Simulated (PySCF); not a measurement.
Gas-phase reaction: 2 ZrCl₃OH + 2 O ⇌ ZrCl₂(OH)₂ + ZrO₂ + 4 Cl

Computed with PySCF (xtb for GFN2) and rigid-rotor harmonic-oscillator thermochemistry at 1 bar. † marks an energy on the PBE0/def2-TZVP geometry and frequencies; other levels use their own. MP2 and CCSD(T) freeze the core. Open shells (unrestricted): O (multiplicity 3), Cl (multiplicity 2); the rest are closed-shell singlets. GFN2 has no spin-polarisation term. Spin-orbit splitting is ignored; it lowers the true energy and changes the entropy of O, Cl. B3LYP is the form with VWN-RPA correlation. Zr: scalar-relativistic def2 core potential, no spin-orbit coupling. ZrCl₃OH, ZrCl₂(OH)₂: computed as isolated molecules; such fragments, hydroxides, amides, oligomers or adducts are transient or little studied in the gas. MP2 isn't extrapolated to the basis-set limit. CCSD(T) isn't extrapolated to the basis-set limit. Warning, large T1 diagnostic: ZrO₂ (CCSD(T)/def2-TZVPP†).

```csv
level,"ΔH°(298 K), kJ"
B3LYP/def2-TZVP†,560
CCSD(T)/def2-TZVPP†,600
GFN2-xTB,…
M06-2X/def2-TZVP†,632
MP2/def2-TZVPP†,…
PBE/def2-TZVP†,529
PBE0/def2-SVP†,638
PBE0/def2-TZVP,…
ωB97M-V/def2-TZVP†,631
ωB97X-V/def2-TZVP†,…
```

Question: Fill in the missing entries.

Answer: 
- GFN2-xTB, ΔH°(298 K), kJ: 220
- MP2/def2-TZVPP†, ΔH°(298 K), kJ: 543
- PBE0/def2-TZVP, ΔH°(298 K), kJ: 617
- ωB97X-V/def2-TZVP†, ΔH°(298 K), kJ: 620
